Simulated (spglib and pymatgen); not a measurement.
# PrGeAu: one structure

A powder of PrGeAu is hexagonal.

Simulated powder pattern, Cu Kα, λ = 1.54184 Å (kinematic, ideal powder, no thermal factors, no anomalous dispersion; the 18 strongest lines at most, above 1 %, up to 2θ = 90°):

| 2θ (°) | I/Imax (%) |
|---|---|
| 22.14 | 8.8 |
| 25.57 | 28 |
| 32.14 | 100 |
| 40.40 | 62 |
| 41.01 | 12 |
| 45.17 | 13 |
| 46.54 | 7.8 |
| 48.42 | 5.3 |
| 52.53 | 25 |
| 62.19 | 30 |
| 62.64 | 5.6 |
| 64.83 | 4.6 |
| 68.29 | 23 |
| 73.46 | 11 |
| 73.87 | 4.6 |
| 75.13 | 7.0 |
| 87.34 | 7.0 |
| 88.95 | 4.8 |

Assign Miller indices and find the cell.

Centring P, a = b = 4.4657 Å, c = 8.0288 Å, α = β = 90.00°, γ = 120.00°. Lines: 22.14° (0002), 25.57° (1 0 -1 1), 32.14° (1 0 -1 2), 40.40° (1 1 -2 0), 41.01° (1 0 -1 3), 45.17° (0004), 46.54° (1 1 -2 2), 48.42° (2 0 -2 1), 52.53° (2 0 -2 2), 62.19° (1 1 -2 4), 62.64° (1 0 -1 5), 64.83° (2 1 -3 1), 68.29° (2 1 -3 2), 73.46° (3 0 -3 0), 73.87° (2 1 -3 3), 75.13° (1 0 -1 6), 87.34° (2 2 -4 0), 88.95° (2 0 -2 6). The structure behind the pattern has space group P6₃mc (No. 186); the lines alone need not fix it.

The structure is the DFT-relaxed one (GGA, GGA+U or r2SCAN) of Materials Project entry mp-1019094. Analysis: spglib and pymatgen, 0.01 Å.
